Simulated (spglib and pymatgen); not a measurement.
```cif
data_Ba8S20Zr6
_chemical_formula_sum 'Ba8 Zr6 S20'
_space_group_name_H-M_alt 'I4/mmm'
_space_group_IT_number 139
_space_group_name_Hall '-I 4 2'
_cell_length_a 5.04887
_cell_length_b 5.04887
_cell_length_c 35.92618
_cell_angle_alpha 90.000
_cell_angle_beta 90.000
_cell_angle_gamma 90.000
loop_
_atom_site_label
_atom_site_type_symbol
_atom_site_symmetry_multiplicity
_atom_site_Wyckoff_symbol
_atom_site_fract_x
_atom_site_fract_y
_atom_site_fract_z
_atom_site_occupancy
Ba1 Ba 4 e 0.00000 0.00000 0.43260 1
Ba2 Ba 4 e 0.00000 0.00000 0.30030 1
Zr1 Zr 2 a 0.00000 0.00000 0.00000 1
Zr2 Zr 4 e 0.00000 0.00000 0.14320 1
S1 S 8 g 0.00000 0.50000 0.13940 1
S2 S 4 c 0.00000 0.50000 0.00000 1
S3 S 4 e 0.00000 0.00000 0.21310 1
S4 S 4 e 0.00000 0.00000 0.07050 1
```

Decompose the zone-centre vibrations into irreducible representations and say which are IR or Raman active.

Point group 4/mmm, 17 atoms in the primitive cell, 51 modes. Γ = 6A1g + B1g + 7Eg + 8A2u + 2B2u + 10Eu. Acoustic: A2u + Eu. IR active: 7A2u + 9Eu. Raman active: 6A1g + B1g + 7Eg. Silent: 2B2u. (Labels as in phonopy's character tables, standard setting.)

Coordinates from mp-14883 of the Materials Project (computed, not measured). Worked out with spglib and pymatgen to 0.01 Å.
